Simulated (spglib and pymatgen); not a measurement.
# K$_{3}$(FeSe$_{2}$)$_{2}$: a form to analyse

Space group Pnma (No. 62); a = 7.474 Å, b = 11.389 Å, c = 12.086 Å, α = 90.00°, β = 90.00°, γ = 90.00°

| atom | site | symmetry | x | y | z |
|---|---|---|---|---|---|
| K | 4c | .m. | 0.0889 | 0.2500 | 0.7651 |
| K | 8d | 1 | 0.0762 | 0.0698 | 0.1360 |
| Fe | 8d | 1 | 0.0515 | 0.1333 | 0.4684 |
| Se | 8d | 1 | 0.1549 | 0.5574 | 0.3902 |
| Se | 4c | .m. | 0.1940 | 0.7500 | 0.0326 |
| Se | 4c | .m. | 0.4088 | 0.2500 | 0.1729 |

### Question
Which reflections appear in the electron diffraction pattern down [211]?

### Answer
one of each Friedel pair, out to 0.51 1/Å (kinematic intensities, thin crystal, no double diffraction; above 0.5 % of the strongest):

```tsv
hkl	g (1/Å)	d (Å)	I (%)
0 1 -1	0.121	8.289	0.6
1 -1 -1	0.180	5.551	3.6
1 0 -2	0.213	4.699	2.6
0 2 -2	0.241	4.144	4.3
1 1 -3	0.295	3.386	100
1 -3 1	0.307	3.259	65
2 -2 -2	0.360	2.775	13
0 3 -3	0.362	2.763	0.7
2 -1 -3	0.375	2.664	40
2 -3 -1	0.384	2.601	14
1 2 -4	0.398	2.514	9.6
1 -4 2	0.411	2.435	4.6
2 0 -4	0.426	2.350	2.2
2 -4 0	0.442	2.265	27
2 1 -5	0.500	1.998	2.0
1 3 -5	0.508	1.967	29
```

Coordinates from mp-541998 of the Materials Project (computed, not measured). By spglib and pymatgen, symprec 0.01 Å.
